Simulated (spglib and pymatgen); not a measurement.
Space group Fm-3m (No. 225); a = b = c = 9.720 Å, α = β = γ = 90.00°

| atom | site | symmetry | x | y | z |
|---|---|---|---|---|---|
| Rb | 8c | -43m | 0.2500 | 0.2500 | 0.2500 |
| Y | 4a | m-3m | 0.0000 | 0.0000 | 0.0000 |
| Tl | 4b | m-3m | 0.5000 | 0.5000 | 0.5000 |
| F | 24e | 4m.m | 0.0000 | 0.0000 | 0.2250 |

**Question.** How many optical modes are there at Γ, of which symmetry, and which show in IR and Raman spectra?

**Answer.** Point group m-3m, 10 atoms in the primitive cell, 30 modes. Γ = A1g + Eg + T1g + 2T2g + 5T1u + T2u. Acoustic: T1u. IR active: 4T1u. Raman active: A1g + Eg + 2T2g. Silent: T1g + T2u. (Labels as in phonopy's character tables, standard setting.)

**Question.** Which tensor components does the point group allow?

**Answer.** 
- Point group = m-3m
- Centre of inversion = yes
- Chiral (Sohncke) group = no
- Spontaneous polarisation = forbidden
- Dielectric tensor = 1 independent; non-zero ε11, ε22, ε33
- Piezoelectric tensor = all zero
- Elastic tensor = 3 independent; non-zero C11, C12, C13, C22, C23, C33, C44, C55, C66

(Cartesian frame: a along x, b in the xy plane; Voigt indices.)

Coordinates from mp-1113925 of the Materials Project (computed, not measured). (spglib and pymatgen; tolerance 0.01 Å.)
